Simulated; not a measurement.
Pair distribution function (Al-N) of AlN (wurtzite), cell Al64N64, begun in the crystal structure [in the run: it stayed crystalline; mean temperature 1413 K (target 1400 K); density 3.20 g/cm³, volume +2 % from the start crystal's; mean pressure 1.0 GPa against a target of 0; Γ point only, which a denser mesh shifts by 0.1 GPa in pressure and 0.01 eV/Å in forces], from MD at 1413 K. Computed with r2SCAN (plane waves, PAW). Volume per atom 10.64 Å³, mean pressure 1.0 GPa.

| r (Å) | g(r) |
|---|---|
| 1.14 | 0.00 |
| 1.18 | 0.00 |
| 1.22 | 0.00 |
| 1.26 | 0.00 |
| 1.30 | 0.00 |
| 1.34 | 0.00 |
| 1.38 | 0.00 |
| 1.42 | 0.00 |
| 1.46 | 0.00 |
| 1.50 | 0.00 |
| 1.54 | 0.00 |
| 1.58 | 0.00 |
| 1.62 | 0.02 |
| 1.66 | 0.16 |
| 1.70 | 0.66 |
| 1.74 | 1.98 |
| 1.78 | 3.93 |
| 1.82 | 6.14 |
| 1.86 | 7.55 |
| 1.90 | 7.44 |
| 1.94 | 6.34 |
| 1.98 | 4.85 |
| 2.02 | 3.22 |
| 2.06 | 2.00 |
| 2.10 | 1.10 |
| 2.14 | 0.62 |
| 2.18 | 0.34 |
| 2.22 | 0.14 |
| 2.26 | 0.07 |
| 2.30 | 0.03 |
| 2.34 | 0.01 |
| 2.38 | 0.01 |
| 2.42 | 0.00 |
| 2.46 | 0.00 |
| 2.50 | 0.00 |
| 2.54 | 0.00 |
| 2.58 | 0.00 |
| 2.62 | 0.01 |
| 2.66 | 0.01 |
| 2.70 | 0.02 |
| 2.74 | 0.02 |
| 2.78 | 0.05 |
| 2.82 | 0.08 |
| 2.86 | 0.13 |
| 2.90 | 0.19 |
| 2.94 | 0.26 |
| 2.98 | 0.34 |
| 3.02 | 0.44 |
| 3.06 | 0.48 |
| 3.10 | 0.50 |
| 3.14 | 0.51 |
| 3.18 | 0.42 |
| 3.22 | 0.38 |
| 3.26 | 0.31 |
| 3.30 | 0.29 |
| 3.34 | 0.36 |
| 3.38 | 0.52 |
| 3.42 | 0.77 |
| 3.46 | 1.14 |
| 3.50 | 1.65 |
| 3.54 | 2.19 |
| 3.58 | 2.62 |
| 3.62 | 3.06 |
| 3.66 | 3.15 |
| 3.70 | 3.08 |
| 3.74 | 2.78 |
| 3.78 | 2.29 |
| 3.82 | 1.75 |
| 3.86 | 1.21 |
| 3.90 | 0.79 |
| 3.94 | 0.48 |
| 3.98 | 0.28 |
| 4.02 | 0.18 |
| 4.06 | 0.13 |
| 4.10 | 0.18 |
| 4.14 | 0.28 |
| 4.18 | 0.44 |
| 4.22 | 0.67 |
| 4.26 | 0.90 |
| 4.30 | 1.20 |
| 4.34 | 1.37 |
| 4.38 | 1.49 |
| 4.42 | 1.49 |
| 4.46 | 1.45 |
| 4.50 | 1.31 |
| 4.54 | 1.20 |
| 4.58 | 1.15 |
| 4.62 | 1.24 |
| 4.66 | 1.45 |
| 4.70 | 1.67 |

Question: From the above, determine where the first shell ends and the number of neighbours in it.

Answer: g is nil from 2.4 to 2.6 Å, so any cut there serves; 4.0 N round each Al and 4.0 Al round each N in the shell, from n = 4πρ∫r²g(r)dr.
